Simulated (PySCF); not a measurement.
Gas-phase reaction: 2 N + 4 C3H6 (cyclic) → 2 (CH3)3N + C6H6

Energies from PySCF, thermal terms from the rigid-rotor harmonic-oscillator model, ideal gas at 1 bar. † marks an energy on the PBE0/def2-TZVP geometry and frequencies; other levels use their own. MP2 and CCSD(T) freeze the core. 6-31G* has spherical d functions here. Open shells (unrestricted): N (multiplicity 4); the rest are closed-shell singlets. B3LYP is the form with VWN-RPA correlation. MP2 isn't extrapolated to the basis-set limit; its ΔH°(298 K) is -1061.0 kJ in def2-SVP and -1122.5 kJ in def2-TZVPP. CCSD(T) isn't extrapolated to the basis-set limit. The harmonic model lacks anharmonicity and excited electronic states, which grow with temperature; levels with a mode under 35 cm⁻¹ are left out. Internal rotation in (CH3)3N is treated as a harmonic vibration of one conformer, which makes the entropy rough.

```csv
level,"ΔE electronic, kJ","ΔH°(298 K), kJ","ΔS°(298 K), J/K","ΔG°(1800 K), kJ"
B3LYP/6-31G*,-1176,-1144,-412,-403
B3LYP/def2-TZVP†,-1164,-1135,-410,-399
CCSD(T)/def2-SVP†,-1053,-1024,-410,-288
HF/6-31G*,-618,-583,-415,164
MP2/def2-TZVPP†,-1152,-1123,-410,-386
PBE0/def2-TZVP,-1139,-1109,-410,-373
LDA/def2-TZVP†,-1428,-1399,-410,-663
ωB97X-V/def2-TZVP†,-1144,-1115,-410,-379
```
ΔH° is lowest at LDA/def2-TZVP† and highest at HF/6-31G*. No reference value is set beside these.
